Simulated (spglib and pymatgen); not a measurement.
**TlSnI3 in Cmcm**

Space group Cmcm (No. 63); a = 4.6103 Å, b = 15.0917 Å, c = 11.7908 Å, α = β = γ = 90.00°

```json
[
 {"atom": "Tl", "site": "4c", "symmetry": "m2m", "x": "0.0000", "y": "0.2484", "z": "0.2500"},
 {"atom": "Sn", "site": "4a", "symmetry": "2/m..", "x": "0.0000", "y": "0.0000", "z": "0.0000"},
 {"atom": "I", "site": "8f", "symmetry": "m..", "x": "0.0000", "y": "0.6396", "z": "0.0571"},
 {"atom": "I", "site": "4c", "symmetry": "m2m", "x": "0.0000", "y": "0.0778", "z": "0.7500"}
]
```

All Sn atoms are moved by 0.15 Å along [111], the rest is kept.

Problem. Give the symmetry of the changed crystal and its independent sites.

Solution. Triclinic, point group 1 (order 1, from 8), Pearson symbol aP10. Geometry alone; nothing is said of energy. Sites in one of the equivalent settings:

Space group P1 (No. 1); a = 4.6103 Å, b = 7.8901 Å, c = 11.7908 Å, α = β = 90.00°, γ = 106.99°

```csv
atom,site,symmetry,x,y,z
Tl,1a,1,0.2484,0.4969,0.2500
Tl,1a,1,0.7516,0.5031,0.7500
Sn,1a,1,0.0000,0.9848,0.4924
Sn,1a,1,0.0000,0.9848,0.9924
I,1a,1,0.6396,0.2792,0.4429
I,1a,1,0.3604,0.7208,0.5571
I,1a,1,0.3604,0.7208,0.9429
I,1a,1,0.6396,0.2792,0.0571
I,1a,1,0.9222,0.8443,0.2500
I,1a,1,0.0778,0.1557,0.7500
```

Structure: Materials Project mp-1205533, relaxed with DFT. Analysis: spglib and pymatgen, 0.01 Å.
